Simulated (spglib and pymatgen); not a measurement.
**TiNb3(AlC)2 structure problem**

Space group P3m1 (No. 156); a = b = 3.1181 Å, c = 13.8607 Å, α = β = 90.00°, γ = 120.00°

```
atom  site  symmetry       x       y       z
----  ----  --------  ------  ------  ------
Ti      1a       3m.  0.0000  0.0000  0.4148
Al      1a       3m.  0.0000  0.0000  0.7498
Al      1c       3m.  0.6667  0.3333  0.2516
Nb      1c       3m.  0.6667  0.3333  0.5879
Nb      1c       3m.  0.6667  0.3333  0.9105
Nb      1a       3m.  0.0000  0.0000  0.0897
C       1b       3m.  0.3333  0.6667  0.4957
C       1b       3m.  0.3333  0.6667  0.0001
```

**Question.** Compute the powder pattern for Cu Kα radiation (λ = 1.54184 Å).

**Answer.** Simulated powder pattern, Cu Kα, λ = 1.54184 Å (kinematic, ideal powder, no thermal factors, no anomalous dispersion; the 30 strongest lines at most, above 1 %, up to 2θ = 90°):

| 2θ (°) | d (Å) | I/Imax (%) | hkl |
|---|---|---|---|
| 6.38 | 13.861 | 19 | (0001) |
| 12.77 | 6.930 | 36 | (0002) |
| 19.21 | 4.620 | 2.0 | (0003) |
| 25.71 | 3.465 | 7.4 | (0004) |
| 33.18 | 2.700 | 21 | (1 0 -1 0) |
| 33.82 | 2.651 | 17 | (0 1 -1 1)+(1 0 -1 1) |
| 35.68 | 2.516 | 3.4 | (0 1 -1 2)+(1 0 -1 2) |
| 38.62 | 2.331 | 100 | (1 0 -1 3)+(0 1 -1 3) |
| 38.99 | 2.310 | 19 | (0006) |
| 42.44 | 2.130 | 7.2 | (1 0 -1 4)+(0 1 -1 4) |
| 46.97 | 1.934 | 2.7 | (1 0 -1 5)+(0 1 -1 5) |
| 52.10 | 1.755 | 17 | (0 1 -1 6)+(1 0 -1 6) |
| 57.74 | 1.597 | 6.2 | (0 1 -1 7)+(1 0 -1 7) |
| 59.27 | 1.559 | 20 | (1 1 -2 0) |
| 60.91 | 1.521 | 3.1 | (1 1 -2 2) |
| 65.67 | 1.422 | 3.3 | (1 1 -2 4) |
| 67.59 | 1.386 | 1.2 | (0 0 0 10) |
| 69.64 | 1.350 | 2.5 | (2 0 -2 0) |
| 70.01 | 1.344 | 1.9 | (2 0 -2 1)+(0 2 -2 1) |
| 70.38 | 1.338 | 15 | (1 0 -1 9)+(0 1 -1 9) |
| 73.00 | 1.296 | 14 | (0 2 -2 3)+(2 0 -2 3) |
| 73.25 | 1.292 | 17 | (1 1 -2 6) |
| 75.58 | 1.258 | 1.2 | (0 2 -2 4)+(2 0 -2 4) |
| 82.81 | 1.166 | 4.1 | (2 0 -2 6)+(0 2 -2 6) |
| 83.74 | 1.155 | 2.1 | (0 0 0 12) |
| 87.43 | 1.116 | 2.0 | (2 0 -2 7)+(0 2 -2 7) |

Coordinates from mp-1216715 of the Materials Project (computed, not measured). Analysis: spglib and pymatgen, 0.01 Å.
